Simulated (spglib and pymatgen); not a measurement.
# PmGa$_{3}$: a form to analyse

An unreduced description of a crystal follows.

```yaml
crystal:
  lattice:
    - [0.00000, 0.00000, 4.51211]
    - [-3.20708, 5.55482, 0.00000]
    - [-9.62123, 5.55482, 0.00000]
  atoms:
    - { symbol: Ga, position: [0.49475, 0.48442, 0.58316] }
    - { symbol: Ga, position: [0.49475, 0.90850, 0.58316] }
    - { symbol: Ga, position: [0.99475, 0.48442, 0.86588] }
    - { symbol: Ga, position: [0.99475, 0.90850, 0.44180] }
    - { symbol: Ga, position: [0.49475, 0.06035, 0.00724] }
    - { symbol: Ga, position: [0.99475, 0.06035, 0.86588] }
    - { symbol: Pm, position: [0.99475, 0.48442, 0.39118] }
    - { symbol: Pm, position: [0.49475, 0.48442, 0.05785] }
```

**Question.** Reduce this cell to its standard setting and name the space group.

**Answer.** Hexagonal, point group 6/mmm, Pearson symbol hP8; the primitive cell holds 8 atoms. Sites, in one of the equivalent choices of origin:

Space group P6₃/mmc (No. 194); a = b = 6.414 Å, c = 4.512 Å, α = β = 90.00°, γ = 120.00°

```csv
atom,site,symmetry,x,y,z
Pm,2d,-6m2,0.6667,0.3333,0.2500
Ga,6h,mm2,0.1414,0.2827,0.2500
```

Coordinates from mp-863682 of the Materials Project (computed, not measured). Worked out with spglib and pymatgen to 0.01 Å.
